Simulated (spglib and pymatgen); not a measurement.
Simulated powder pattern, Cu Kα1, λ = 1.54056 Å (kinematic, ideal powder, no thermal factors, no anomalous dispersion; the 14 strongest lines at most, above 1 %, up to 2θ = 90°):

```
2θ (°)  I/Imax (%)
------  ----------
24.29          100
25.38          5.8
31.48          4.8
32.23          9.1
40.06           25
40.25           48
47.40           29
47.74           14
57.94          7.5
63.75          5.6
64.03           11
72.90           14
73.29          6.6
78.01          5.6
```

Question: To which candidate does the pattern belong?
A. In5CuTe8, C2 (No. 5), a = 8.8411 Å, b = 12.5281 Å, c = 8.8464 Å, α = γ = 90.00°, β = 90.06°
B. Cd(InTe2)2, I-4 (No. 82), a = b = 6.3615 Å, c = 12.6057 Å, α = β = γ = 90.00°
C. Zn(InTe2)2, I-4 (No. 82), a = b = 6.2093 Å, c = 12.4953 Å, α = β = γ = 90.00°

Answer: B, Cd(InTe2)2, I-4 (No. 82), a = b = 6.3615 Å, c = 12.6057 Å, α = β = γ = 90.00°

Other candidates: Zn(InTe2)2, DFT-relaxed, Materials Project mp-20832; In5CuTe8, DFT-relaxed, Materials Project mp-1224528.

The structure is the DFT-relaxed one (GGA, GGA+U or r2SCAN) of Materials Project entry mp-21374. Analysis: spglib and pymatgen, 0.01 Å.
